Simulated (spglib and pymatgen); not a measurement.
```cif
data_H4Cs4O16Se4
_chemical_formula_sum 'Cs4 H4 Se4 O16'
_space_group_name_H-M_alt 'P21/c'
_space_group_IT_number 14
_space_group_name_Hall '-P 2ybc'
_cell_length_a 8.15635
_cell_length_b 8.68616
_cell_length_c 7.96398
_cell_angle_alpha 90.000
_cell_angle_beta 110.484
_cell_angle_gamma 90.000
loop_
_atom_site_label
_atom_site_type_symbol
_atom_site_symmetry_multiplicity
_atom_site_Wyckoff_symbol
_atom_site_fract_x
_atom_site_fract_y
_atom_site_fract_z
_atom_site_occupancy
Cs1 Cs 4 e 0.29392 0.37484 0.29374 1
H1 H 4 e 0.11037 0.70758 0.03841 1
Se1 Se 4 e 0.75581 0.37238 0.22067 1
O1 O 4 e 0.06517 0.78794 0.10699 1
O2 O 4 e 0.85217 0.42760 0.07648 1
O3 O 4 e 0.31567 0.02050 0.19531 1
O4 O 4 e 0.60708 0.23637 0.14157 1
```

Task: Do the factor-group analysis of the Γ-point phonons.

Result: Point group 2/m, 28 atoms in the primitive cell, 84 modes. Γ = 21Ag + 21Bg + 21Au + 21Bu. Acoustic: Au + 2Bu. IR active: 20Au + 19Bu. Raman active: 21Ag + 21Bg. Silent: none. (Labels as in phonopy's character tables, standard setting.)

The structure is the DFT-relaxed one (GGA, GGA+U or r2SCAN) of Materials Project entry mp-24141. Worked out with spglib and pymatgen to 0.01 Å.
